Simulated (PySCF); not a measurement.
Gas-phase reaction: H₃SiOH + 3 O + SiF₂(OH)₂ = 2 SiF(OH)₃

Computed with PySCF (xtb for GFN2) and rigid-rotor harmonic-oscillator thermochemistry at 1 bar. † marks an energy on the PBE0/def2-TZVP geometry and frequencies; other levels use their own. 6-31G* has spherical d functions here. Open shells (unrestricted): O (multiplicity 3, electronic degeneracy 9); the rest are closed-shell singlets. GFN2 has no spin-polarisation term. Spin-orbit splitting is ignored; it lowers the true energy and changes the entropy of O. B3LYP is the form with VWN-RPA correlation. No R ln 2 is added for the mirror-image form of SiF₂(OH)₂, SiF(OH)₃. H₃SiOH, SiF₂(OH)₂, SiF(OH)₃: computed as isolated molecules; such fragments, hydroxides, amides, oligomers or adducts are transient or little studied in the gas. The harmonic model lacks anharmonicity and excited electronic states, which grow with temperature; levels with a mode under 35 cm⁻¹ are left out. Internal rotation in H₃SiOH, SiF₂(OH)₂, SiF(OH)₃ is treated as a harmonic vibration of one conformer, which makes the entropy rough. Warning, point group unlike the PBE0 one: SiF(OH)₃ (B3LYP/6-31G*).

ΔH° and ΔS° at 298 K: B3LYP/6-31G* -1645 kJ, -380 J/K; GFN2-xTB -2701 kJ, -426 J/K; HF/def2-TZVP† -1127 kJ, -413 J/K; M06-2X/def2-TZVP† -1812 kJ, -413 J/K.

### Question
With the heat capacities included, give log10 K (1 bar) at 600, 1000, 1800, 2000, 2500 K from B3LYP/6-31G*, GFN2-xTB, HF/def2-TZVP†, M06-2X/def2-TZVP†.

### Answer
```
T (K)  B3LYP/6-31G*  GFN2-xTB  HF/def2-TZVP†  M06-2X/def2-TZVP†
-----  ------------  --------  -------------  -----------------
600           123.4     212.9           76.5              136.2
1000           66.2     118.8           37.3               73.1
1800           28.0      56.1           11.2               31.1
2000           23.3      48.3            7.9               25.8
2500           14.7      34.2            2.1               16.4
```
